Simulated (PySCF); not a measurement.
Gas-phase reaction: GeHCl₃ = GeCl₃ + H

Energies from PySCF, thermal terms from the rigid-rotor harmonic-oscillator model, ideal gas at 1 bar. † marks an energy on the PBE0/def2-TZVP geometry and frequencies; other levels use their own. MP2 freezes the core. 6-31G* has spherical d functions here. Open shells (unrestricted): GeCl₃ (multiplicity 2), H (multiplicity 2); the rest are closed-shell singlets. B3LYP is the form with VWN-RPA correlation. Ge: all electrons, no relativistic terms. GeCl₃: computed as isolated molecules; such fragments, hydroxides, amides, oligomers or adducts are transient or little studied in the gas. MP2 isn't extrapolated to the basis-set limit.

| level | ΔH°(298 K), kJ |
|---|---|
| B3LYP/6-31G* | 313 |
| HF/6-31G* | 262 |
| MP2/def2-TZVPP† | 336 |
| PBE/def2-SVP | … |
| PBE0/def2-SVP† | … |
| r2SCAN/def2-TZVP† | … |
| ωB97X-V/def2-TZVP† | 341 |

Q: Fill in the missing entries.

A: 
- PBE/def2-SVP, ΔH°(298 K), kJ: 306
- PBE0/def2-SVP†, ΔH°(298 K), kJ: 320
- r2SCAN/def2-TZVP†, ΔH°(298 K), kJ: 319
